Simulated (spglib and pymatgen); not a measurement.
# Rb3ErF6: one structure

Space group Fm-3m (No. 225); a = 9.4847 Å, b = 9.4847 Å, c = 9.4847 Å, α = 90.00°, β = 90.00°, γ = 90.00°

```tsv
atom	site	symmetry	x	y	z
Rb	8c	-43m	0.2500	0.2500	0.2500
Rb	4b	m-3m	0.5000	0.5000	0.5000
Er	4a	m-3m	0.0000	0.0000	0.0000
F	24e	4m.m	0.0000	0.0000	0.2245
```

Q: List the strongest reflections for Cu Kα radiation (λ = 1.54184 Å).

A: Simulated powder pattern, Cu Kα, λ = 1.54184 Å (kinematic, ideal powder, no thermal factors, no anomalous dispersion; the 30 strongest lines at most, above 1 %, up to 2θ = 90°):

```
2θ (°)  d (Å)  I/Imax (%)          hkl
------  -----  ----------  -----------
16.19   5.476          13        (111)
18.71   4.742          11        (200)
26.58   3.353         100        (220)
31.28   2.860         4.8        (311)
37.95   2.371          37        (400)
41.50   2.176         1.2        (331)
42.63   2.121         4.9        (420)
46.93   1.936          42        (422)
49.97   1.825         3.5  (511)+(333)
54.75   1.677          23        (440)
57.48   1.603         3.0        (531)
58.38   1.581         2.3  (442)+(600)
61.87   1.500          20        (620)
68.54   1.369         7.4        (444)
70.97   1.328         1.8  (551)+(711)
71.76   1.315         1.2        (640)
74.93   1.267          23        (642)
77.27   1.235         1.2  (553)+(731)
81.12   1.186         3.4        (800)
84.17   1.150         1.2  (644)+(820)
87.21   1.118          11  (822)+(660)
```

The structure is the DFT-relaxed one (GGA, GGA+U or r2SCAN) of Materials Project entry mp-1206448. (spglib and pymatgen; tolerance 0.01 Å.)
